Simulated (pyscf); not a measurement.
H₃C–C(CH₃)(CH₃)–O–B(OH)–OH → HO–B(OH)–OH + H₂C=C(CH₃)–CH₃, an elimination (singlet surface; C–O, C–H broken, H–O formed). Single points on ωB97X-D3(BJ)/def2-SVP structures (PySCF, gas phase). Energies in kcal/mol from the reactant's lowest minimum found.

Small-basis levels: PySCF, no dispersion term, spherical d functions. AM1 to PM7: differences of heats of formation from MOPAC, which are fitted to 298 K values and so differ in kind from electronic energies by zero-point and thermal terms. Cost: rough CPU time at the saddle relative to B3LYP/6-31G*, from one job on a shared machine.

```
level                      barrier  reaction energy        cost
----------------------  ----------  ---------------  ----------
SVWN5/6-31G*                  61.8            +35.4           1
BP86/6-31G*                   59.2            +19.2           1
B3LYP/STO-3G                  98.4            +45.3         0.5
B3LYP/3-21G                   63.9            +27.9         0.6
B3LYP/LANL2DZ                 59.6            +14.9         0.7
B3LYP/6-31G*                  65.4            +18.9           1
M06-2X/6-31G*           (withheld)            +26.5           3
B3LYP/6-311+G**               60.0             +8.8           2
PBE/def2-SVP            (withheld)            +18.3           2
AM1                           72.4             -1.0           –
PM3                           64.2             +4.9           –
PM7                           62.0            +14.3           –
ωB97M-D3(BJ)/def2-TZVP  (withheld)            +15.9           –
```

### Question
Fill in the missing entries.

### Answer

- M06-2X/6-31G*, barrier: 73.6
- PBE/def2-SVP, barrier: 57.3
- ωB97M-D3(BJ)/def2-TZVP, barrier: 63.5

Against the last row the barrier runs from -6.2 (PBE/def2-SVP) to +34.9 kcal/mol (B3LYP/STO-3G). ωB97M-D3(BJ)/def2-TZVP has limits of its own. On the product side the descent ends in a complex (not fully relaxed), 5.5 kcal/mol under the separated species and 53.1 kcal/mol under the saddle at ωB97X-D3(BJ)/def2-TZVP. At ωB97X-D3(BJ)/def2-TZVP the barrier from the zero used here is 66.1 kcal/mol. One saddle was located; it need not be the lowest between these sides.
